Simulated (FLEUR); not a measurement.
# How the functional moves the magnetism of Ni2H, part 2 of 4

Two starts of Ni2H are run at each set of the functional. What moves?

FLEUR MaX-R8.1; several functionals; all-electron FLAPW, Dirac cores, scalar-relativistic bands.

So far, largest spin moment in the muffin-tin sphere (μB): step 2 (rung 1 (LDA (VWN)), start ferro ++) 0.260.

## 4. Set 2 (PBE), start ferro ++

Level of this step: PBE; all-electron FLAPW, Dirac cores, scalar-relativistic bands (FLEUR).

Contents of inp.xml:

```
<?xml version="1.0" encoding="UTF-8" standalone="no"?>
<fleurInput fleurInputVersion="0.39">
   <comment>
      Ni2H
   </comment>
   <calculationSetup>
      <cutoffs Kmax="4.4" Gmax="13.2" GmaxXC="13.2" numbands="0"/>
      <scfLoop itmax="90" minDistance="0.00002" maxIterBroyd="15" imix="Anderson" alpha="0.05" precondParam="0.0" spinf="2.0" sdNocoIR="T"/>
      <coreElectrons ctail="T" frcor="F" kcrel="0" coretail_lmax="0"/>
      <xcFunctional name="pbe" relativisticCorrections="F"/>
      <magnetism jspins="2"/>
      <soc l_soc="F" theta="0.0" phi="0.0" spav="F"/>
      <expertModes spex="0" secvar="F"/>
      <geometryOptimization l_f="F" forcealpha="1.0" forcemix="BFGS" epsdisp="0.00001" epsforce="0.00001"/>
      <ldaU l_linMix="F" mixParam="0.05" spinf="1.0"/>
   </calculationSetup>
   <cell>
      <bzIntegration valenceElectrons="37.0" mode="hist" fermiSmearingEnergy="0.00110248">
         <kPointListSelection listName="default-1"/>
         <xi:include xmlns:xi="http://www.w3.org/2001/XInclude" href="kpts.xml"> </xi:include>
      </bzIntegration>
      <xi:include xmlns:xi="http://www.w3.org/2001/XInclude" href="sym.xml"> </xi:include>
      <bulkLattice scale="1.0">
         <bravaisMatrix>
            <row-1>    5.0266734765554988    -0.0000000000377945     0.0000000000000000</row-1>
            <row-2>   -2.5133367382399552     4.3532269272473423     0.0000000000000000</row-2>
            <row-3>    0.0000000000000000     0.0000000000000000     8.1825141195180002</row-3>
         </bravaisMatrix>
      </bulkLattice>
   </cell>
   <atomSpecies>
      <species name="Nickel (Ni1.001" element="Ni" atomicNumber="28">
         <mtSphere radius="2.33" gridPoints="771" logIncrement="0.016"/>
         <atomicCutoffs lmax="8" lnonsphr="6"/>
         <electronConfig flipSpins="F">
            <coreConfig>(1s1/2) (2s1/2) (2p1/2) (2p3/2)</coreConfig>
            <valenceConfig>(3s1/2) (3p1/2) (3p3/2) (4s1/2) (3d3/2) (3d5/2)</valenceConfig>
            <stateOccupation state="(3d3/2)" spinUp="1.6" spinDown="1.6"/>
            <stateOccupation state="(3d5/2)" spinUp="2.9005" spinDown="1.8995"/>
         </electronConfig>
         <energyParameters s="4" p="4" d="3" f="4"/>
         <lo type="SCLO" l="0" n="3" eDeriv="0"/>
         <lo type="SCLO" l="1" n="3" eDeriv="0"/>
      </species>
      <species name="Hydrogen (H)" element="H" atomicNumber="1">
         <mtSphere radius="1.01" gridPoints="335" logIncrement="0.024"/>
         <atomicCutoffs lmax="6" lnonsphr="4"/>
         <electronConfig flipSpins="F">
            <coreConfig></coreConfig>
            <valenceConfig>(1s1/2)</valenceConfig>
            <stateOccupation state="(1s1/2)" spinUp="0.500000" spinDown="0.500000"/>
         </electronConfig>
         <energyParameters s="1" p="2" d="3" f="4"/>
      </species>
   </atomSpecies>
   <atomGroups>
      <atomGroup species="Nickel (Ni1.001">
         <relPos label="                   1">-1.000/3.000 1.000/3.000 -.1970000000</relPos>
         <force calculate="T" relaxXYZ="TTT"/>
      </atomGroup>
      <atomGroup species="Nickel (Ni1.001">
         <relPos label="                   2">1.000/3.000 -1.000/3.000 .2540000000</relPos>
         <force calculate="T" relaxXYZ="TTT"/>
      </atomGroup>
      <atomGroup species="Hydrogen (H)">
         <relPos label="                   3">.0000000000 .0000000000 .0270000000</relPos>
         <force calculate="T" relaxXYZ="TTT"/>
      </atomGroup>
   </atomGroups>
   <output dos="F" band="F" slice="F">
      <bandDOS minEnergy="-.5*Htr" maxEnergy="0.5*Htr" sigma="0.015" storeEVData="T"/>
      <plotting iplot="0" polar="F">
         <plot TwoD="T" vec1="  1.0  0.0  0.0" vec2="  0.0  1.0  0.0" vec3="  0.0  0.0  1.0" zero="  0.0  0.0  0.0" file="plot"/>
      </plotting>
      <moessbauerParams electricFieldGradient="F" isomerShift="F" coreHyperfine="F" valenceHyperfine="F"/>
   </output>
</fleurInput>
```

Contents of crystal.txt:

```
Ni2H
&input film=F cartesian=F /
2.66000105048  -0.00000000002  0.00000000000
-1.33000052522  2.30362848382  0.00000000000
0.00000000000  0.00000000000  4.33000000000
1.8897261246
1.0 1.0 1.0

3
28 0.66666666667  0.33333333333  0.80300000000 : 1.001
28 0.33333333333  0.66666666667  0.25400000000 : 1.001
1 0.00000000000  0.00000000000  0.02700000000

&kpt div1=12 div2=12 div3=6 gamma=T /
```

Launch:

```bash
$ OMP_NUM_THREADS=1 inpgen -f crystal.txt > inpgen.log  # inp.xml is then edited as shown
$ OMP_NUM_THREADS=1 mpirun -n 4 fleur_MPI > fleur.log
```

Log:

```text
[banner, memory and clock lines left out]
Welcome to FLEUR        (www.flapw.de)
      MaX-Release 8.1          (www.max-centre.eu)

 ========== k-point set info ==========
 Selected k-point list: default-1
 k-point list type: mesh
 12 x 12 x 6
 Number of k points: 100

 [... set-up left out ...]
 Iteration:     1   Distance:      16.90674847 me/bohr^3
Nuclear radius smaller than smallest radial mesh point for atom type 3 -- skipping its core isomer shift
 Iteration:     2   Distance:      14.99695510 me/bohr^3
[...]
<sumOfEigenvalues value="    -1746.2310156818">
               <coreElectrons value="-1711.9014019992"/>
               <valenceElectrons value="-34.3296136826"/>
            </sumOfEigenvalues>
         [... left out ...]
            <freeEnergy value="-3042.2384279652"/>
            <extrapolationTo0K value="-3042.2381335232"/>
         </totalEnergy>
         <densityConvergence units="me/bohr^3">
            <chargeDensity spin="1" distance="0.0000083775"/>
            <chargeDensity spin="2" distance="0.0000058084"/>
            <overallChargeDensity distance="0.0000108516"/>
            <spinDensity distance="0.0000094912"/>
         </densityConvergence>
      </iteration>
```

Wall time 51 s (4 MPI ranks of Intel Xeon 6975P-C (Granite Rapids), shared host); peak memory 0.32 GiB.

Read from the output:

```yaml
free_energy: -82783.5249 eV
program_s_band_gap_on_this_mesh_in_a_metal_only_a_level_spacing: 0.001076 eV
magnetization: 0.5303 μB
final_state: ferromagnetic
largest_moment: 0.2858 μB
```

The largest moment moves by +0.03 μB from set 1, at 1.2 times its CPU time.

## 5. Set 2 (PBE), start antiferro +-

Edit inp.xml of step 4 so:

```diff
@@ -44,2 +44,15 @@
       </species>
+      <species name="Nickel (Ni-1.001" element="Ni" atomicNumber="28">
+         <mtSphere radius="2.33" gridPoints="771" logIncrement="0.016"/>
+         <atomicCutoffs lmax="8" lnonsphr="6"/>
+         <electronConfig flipSpins="F">
+            <coreConfig>(1s1/2) (2s1/2) (2p1/2) (2p3/2)</coreConfig>
+            <valenceConfig>(3s1/2) (3p1/2) (3p3/2) (4s1/2) (3d3/2) (3d5/2)</valenceConfig>
+            <stateOccupation state="(3d3/2)" spinUp="1.6" spinDown="1.6"/>
+            <stateOccupation state="(3d5/2)" spinUp="1.8995" spinDown="2.9005"/>
+         </electronConfig>
+         <energyParameters s="4" p="4" d="3" f="4"/>
+         <lo type="SCLO" l="0" n="3" eDeriv="0"/>
+         <lo type="SCLO" l="1" n="3" eDeriv="0"/>
+      </species>
       <species name="Hydrogen (H)" element="H" atomicNumber="1">
@@ -60,3 +73,3 @@
       </atomGroup>
-      <atomGroup species="Nickel (Ni1.001">
+      <atomGroup species="Nickel (Ni-1.001">
          <relPos label="                   2">1.000/3.000 -1.000/3.000 .2540000000</relPos>
```

Edit crystal.txt of step 4 so:

```diff
@@ -10,3 +10,3 @@
 28 0.66666666667  0.33333333333  0.80300000000 : 1.001
-28 0.33333333333  0.66666666667  0.25400000000 : 1.001
+28 0.33333333333  0.66666666667  0.25400000000 : -1.001
 1 0.00000000000  0.00000000000  0.02700000000
```

Log:

```text
[banner, memory and clock lines left out]
Welcome to FLEUR        (www.flapw.de)
      MaX-Release 8.1          (www.max-centre.eu)

 ========== k-point set info ==========
 Selected k-point list: default-1
 k-point list type: mesh
 12 x 12 x 6
 Number of k points: 100

 [... set-up left out ...]
 Iteration:     1   Distance:      17.68561791 me/bohr^3
Nuclear radius smaller than smallest radial mesh point for atom type 3 -- skipping its core isomer shift
 Iteration:     2   Distance:      15.83669520 me/bohr^3
[...]
<sumOfEigenvalues value="    -1746.1993999753">
               <coreElectrons value="-1711.8890054576"/>
               <valenceElectrons value="-34.3103945177"/>
            </sumOfEigenvalues>
         [... left out ...]
            <freeEnergy value="-3042.2380458836"/>
            <extrapolationTo0K value="-3042.2377452552"/>
         </totalEnergy>
         <densityConvergence units="me/bohr^3">
            <chargeDensity spin="1" distance="0.0000078765"/>
            <chargeDensity spin="2" distance="0.0000089160"/>
            <overallChargeDensity distance="0.0000048652"/>
            <spinDensity distance="0.0000161059"/>
         </densityConvergence>
      </iteration>
```

Wall time 1.8 min (4 MPI ranks); peak memory 0.32 GiB.

Numbers from this step:

```yaml
free_energy: -82783.5145 eV
program_s_band_gap_on_this_mesh_in_a_metal_only_a_level_spacing: 4.16e-8 eV
final_state: non-magnetic
```

This start lies +5.2 meV a seeded atom from the first, a change of +2.1 meV since set 1; its moments have collapsed.

## 6. Set 3 (PBEsol), start ferro ++

Edit inp.xml of step 5 so:

```diff
@@ -9,3 +9,3 @@
       <coreElectrons ctail="T" frcor="F" kcrel="0" coretail_lmax="0"/>
-      <xcFunctional name="pbe" relativisticCorrections="F"/>
+      <xcFunctional name="PBEs" relativisticCorrections="F"/>
       <magnetism jspins="2"/>
@@ -44,15 +44,2 @@
       </species>
-      <species name="Nickel (Ni-1.001" element="Ni" atomicNumber="28">
-         <mtSphere radius="2.33" gridPoints="771" logIncrement="0.016"/>
-         <atomicCutoffs lmax="8" lnonsphr="6"/>
-         <electronConfig flipSpins="F">
-            <coreConfig>(1s1/2) (2s1/2) (2p1/2) (2p3/2)</coreConfig>
-            <valenceConfig>(3s1/2) (3p1/2) (3p3/2) (4s1/2) (3d3/2) (3d5/2)</valenceConfig>
-            <stateOccupation state="(3d3/2)" spinUp="1.6" spinDown="1.6"/>
-            <stateOccupation state="(3d5/2)" spinUp="1.8995" spinDown="2.9005"/>
-         </electronConfig>
-         <energyParameters s="4" p="4" d="3" f="4"/>
-         <lo type="SCLO" l="0" n="3" eDeriv="0"/>
-         <lo type="SCLO" l="1" n="3" eDeriv="0"/>
-      </species>
       <species name="Hydrogen (H)" element="H" atomicNumber="1">
@@ -73,3 +60,3 @@
       </atomGroup>
-      <atomGroup species="Nickel (Ni-1.001">
+      <atomGroup species="Nickel (Ni1.001">
          <relPos label="                   2">1.000/3.000 -1.000/3.000 .2540000000</relPos>
```

Edit crystal.txt of step 5 so:

```diff
@@ -10,3 +10,3 @@
 28 0.66666666667  0.33333333333  0.80300000000 : 1.001
-28 0.33333333333  0.66666666667  0.25400000000 : -1.001
+28 0.33333333333  0.66666666667  0.25400000000 : 1.001
 1 0.00000000000  0.00000000000  0.02700000000
```

Log:

```text
[banner, memory and clock lines left out]
Welcome to FLEUR        (www.flapw.de)
      MaX-Release 8.1          (www.max-centre.eu)

 ========== k-point set info ==========
 Selected k-point list: default-1
 k-point list type: mesh
 12 x 12 x 6
 Number of k points: 100

 [... set-up left out ...]
 Iteration:     1   Distance:      16.41674442 me/bohr^3
Nuclear radius smaller than smallest radial mesh point for atom type 3 -- skipping its core isomer shift
 Iteration:     2   Distance:      14.88732331 me/bohr^3
[...]
<sumOfEigenvalues value="    -1744.9400458589">
               <coreElectrons value="-1710.5013965399"/>
               <valenceElectrons value="-34.4386493190"/>
            </sumOfEigenvalues>
         [... left out ...]
            <freeEnergy value="-3039.6779860099"/>
            <extrapolationTo0K value="-3039.6776929717"/>
         </totalEnergy>
         <densityConvergence units="me/bohr^3">
            <chargeDensity spin="1" distance="0.0000036678"/>
            <chargeDensity spin="2" distance="0.0000120844"/>
            <overallChargeDensity distance="0.0000125292"/>
            <spinDensity distance="0.0000127276"/>
         </densityConvergence>
      </iteration>
```

The job ended after 50 s (4 MPI ranks; peak memory 0.3 GiB; 3.3 min of CPU time).

Numbers from this step:

```
free energy                                                       : -82713.8517 eV
program's band gap on this mesh (in a metal only a level spacing) : 6.13e-4 eV
magnetization                                                     : 0.5243 μB
final state                                                       : ferromagnetic
largest moment                                                    : 0.2815 μB
```

The largest moment is that of set 2, at 0.97 times its CPU time.

## 7. Set 3 (PBEsol), start antiferro +-

Edit inp.xml of step 6 so:

```diff
@@ -44,2 +44,15 @@
       </species>
+      <species name="Nickel (Ni-1.001" element="Ni" atomicNumber="28">
+         <mtSphere radius="2.33" gridPoints="771" logIncrement="0.016"/>
+         <atomicCutoffs lmax="8" lnonsphr="6"/>
+         <electronConfig flipSpins="F">
+            <coreConfig>(1s1/2) (2s1/2) (2p1/2) (2p3/2)</coreConfig>
+            <valenceConfig>(3s1/2) (3p1/2) (3p3/2) (4s1/2) (3d3/2) (3d5/2)</valenceConfig>
+            <stateOccupation state="(3d3/2)" spinUp="1.6" spinDown="1.6"/>
+            <stateOccupation state="(3d5/2)" spinUp="1.8995" spinDown="2.9005"/>
+         </electronConfig>
+         <energyParameters s="4" p="4" d="3" f="4"/>
+         <lo type="SCLO" l="0" n="3" eDeriv="0"/>
+         <lo type="SCLO" l="1" n="3" eDeriv="0"/>
+      </species>
       <species name="Hydrogen (H)" element="H" atomicNumber="1">
@@ -60,3 +73,3 @@
       </atomGroup>
-      <atomGroup species="Nickel (Ni1.001">
+      <atomGroup species="Nickel (Ni-1.001">
          <relPos label="                   2">1.000/3.000 -1.000/3.000 .2540000000</relPos>
```

Edit crystal.txt of step 6 so:

```diff
@@ -10,3 +10,3 @@
 28 0.66666666667  0.33333333333  0.80300000000 : 1.001
-28 0.33333333333  0.66666666667  0.25400000000 : 1.001
+28 0.33333333333  0.66666666667  0.25400000000 : -1.001
 1 0.00000000000  0.00000000000  0.02700000000
```

Log:

```text
[banner, memory and clock lines left out]
Welcome to FLEUR        (www.flapw.de)
      MaX-Release 8.1          (www.max-centre.eu)

 ========== k-point set info ==========
 Selected k-point list: default-1
 k-point list type: mesh
 12 x 12 x 6
 Number of k points: 100

 [... set-up left out ...]
 Iteration:     1   Distance:      16.88146821 me/bohr^3
Nuclear radius smaller than smallest radial mesh point for atom type 3 -- skipping its core isomer shift
 Iteration:     2   Distance:      15.77303797 me/bohr^3
[...]
<sumOfEigenvalues value="    -1744.9107947985">
               <coreElectrons value="-1710.4899419245"/>
               <valenceElectrons value="-34.4208528740"/>
            </sumOfEigenvalues>
         [... left out ...]
            <freeEnergy value="-3039.6776284883"/>
            <extrapolationTo0K value="-3039.6773275993"/>
         </totalEnergy>
         <densityConvergence units="me/bohr^3">
            <chargeDensity spin="1" distance="0.0000094111"/>
            <chargeDensity spin="2" distance="0.0000067637"/>
            <overallChargeDensity distance="0.0000105828"/>
            <spinDensity distance="0.0000125154"/>
         </densityConvergence>
      </iteration>
```

Run time: 93 s. Hardware: 4 MPI ranks; peak memory 0.32 GiB.

This step gave:

- free energy: -82713.8420 eV
- program's band gap on this mesh (in a metal only a level spacing): 1.52e-7 eV
- final state: non-magnetic

This start lies +4.9 meV a seeded atom from the first, a change of -0.3 meV since set 2; its moments have collapsed.

## 8. Set 4 (revPBE), start ferro ++

Edit inp.xml of step 7 so:

```diff
@@ -9,3 +9,3 @@
       <coreElectrons ctail="T" frcor="F" kcrel="0" coretail_lmax="0"/>
-      <xcFunctional name="PBEs" relativisticCorrections="F"/>
+      <xcFunctional name="rpbe" relativisticCorrections="F"/>
       <magnetism jspins="2"/>
@@ -44,15 +44,2 @@
       </species>
-      <species name="Nickel (Ni-1.001" element="Ni" atomicNumber="28">
-         <mtSphere radius="2.33" gridPoints="771" logIncrement="0.016"/>
-         <atomicCutoffs lmax="8" lnonsphr="6"/>
-         <electronConfig flipSpins="F">
-            <coreConfig>(1s1/2) (2s1/2) (2p1/2) (2p3/2)</coreConfig>
-            <valenceConfig>(3s1/2) (3p1/2) (3p3/2) (4s1/2) (3d3/2) (3d5/2)</valenceConfig>
-            <stateOccupation state="(3d3/2)" spinUp="1.6" spinDown="1.6"/>
-            <stateOccupation state="(3d5/2)" spinUp="1.8995" spinDown="2.9005"/>
-         </electronConfig>
-         <energyParameters s="4" p="4" d="3" f="4"/>
-         <lo type="SCLO" l="0" n="3" eDeriv="0"/>
-         <lo type="SCLO" l="1" n="3" eDeriv="0"/>
-      </species>
       <species name="Hydrogen (H)" element="H" atomicNumber="1">
@@ -73,3 +60,3 @@
       </atomGroup>
-      <atomGroup species="Nickel (Ni-1.001">
+      <atomGroup species="Nickel (Ni1.001">
          <relPos label="                   2">1.000/3.000 -1.000/3.000 .2540000000</relPos>
```

Edit crystal.txt of step 7 so:

```diff
@@ -10,3 +10,3 @@
 28 0.66666666667  0.33333333333  0.80300000000 : 1.001
-28 0.33333333333  0.66666666667  0.25400000000 : -1.001
+28 0.33333333333  0.66666666667  0.25400000000 : 1.001
 1 0.00000000000  0.00000000000  0.02700000000
```

Log:

```text
[banner, memory and clock lines left out]
Welcome to FLEUR        (www.flapw.de)
      MaX-Release 8.1          (www.max-centre.eu)

 ========== k-point set info ==========
 Selected k-point list: default-1
 k-point list type: mesh
 12 x 12 x 6
 Number of k points: 100

 [... set-up left out ...]
 Iteration:     1   Distance:      17.20877003 me/bohr^3
Nuclear radius smaller than smallest radial mesh point for atom type 3 -- skipping its core isomer shift
 Iteration:     2   Distance:      14.98174977 me/bohr^3
[...]
<sumOfEigenvalues value="    -1746.1933118168">
               <coreElectrons value="-1711.9485522875"/>
               <valenceElectrons value="-34.2447595293"/>
            </sumOfEigenvalues>
         [... left out ...]
            <freeEnergy value="-3042.5029881641"/>
            <extrapolationTo0K value="-3042.5026917099"/>
         </totalEnergy>
         <densityConvergence units="me/bohr^3">
            <chargeDensity spin="1" distance="0.0000077791"/>
            <chargeDensity spin="2" distance="0.0000146712"/>
            <overallChargeDensity distance="0.0000165951"/>
            <spinDensity distance="0.0000166168"/>
         </densityConvergence>
      </iteration>
```

Wall time 50 s (4 MPI ranks); peak memory 0.32 GiB.

Numbers from this step:

```
free energy                                                       : -82790.7240 eV
program's band gap on this mesh (in a metal only a level spacing) : 0.001400 eV
magnetization                                                     : 0.5397 μB
final state                                                       : ferromagnetic
largest moment                                                    : 0.2917 μB
```

The largest moment moves by +0.01 μB from set 3, at 1.0 times its CPU time.

(Part 2 of 4 ends here.)

[Logs and program files are shortened in this print: banners, set-up blocks, solver, clock and traceback lines can be left out without a mark of their own.]

[Logs are printed without paths, hosts, clocks, repeated set-up lines and the standing remarks that a program may print on its own settings, such as how far it seeks lower states.]

[Hosts, paths, dates, database ids (printed as entryN), source tags and the programs' standing remarks are cut or masked in the printed files.]

[Where a cell is said to come from a database of computed structures, the database is the Materials Project.]
